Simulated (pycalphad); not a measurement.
## Effect of Ti content in Al-Ti

Source of the numbers: pycalphad with the COST 507 light-alloy database (1999); pressure 1 atm. The data set is of 1999 and partly superseded. Phase fractions are per mole of atoms.

```tsv
alloy	liquidus (K)	first solid	solidus (K)	phases at 525 K
Al-3.838Ti (wt.%)	1318	AL3M_D022	938	FCC_A1 0.91, AL3M_D022 0.09
Al-5.692Ti (wt.%)	1376	AL3M_D022	938	FCC_A1 0.87, AL3M_D022 0.13
Al-7.532Ti (wt.%)	1417	AL3M_D022	938	FCC_A1 0.82, AL3M_D022 0.18
Al-11.12Ti (wt.%)	1476	AL3M_D022	938	FCC_A1 0.74, AL3M_D022 0.26
Al-14.59Ti (wt.%)	1517	AL3M_D022	938	FCC_A1 0.65, AL3M_D022 0.35
Al-27.42Ti (wt.%)	[?]	AL3M_D022	938	[?]
```

**Question.** Some entries are withheld; supply them.

**Answer.** 
- Al-27.42Ti (wt.%), liquidus (K): 1612
- Al-27.42Ti (wt.%), phases at 525 K: AL3M_D022 0.70, FCC_A1 0.30

Database names, with the compositions (at.%) that they take in these runs: AL3M_D022: Al 74 Ti 25. FCC_A1 is fcc.
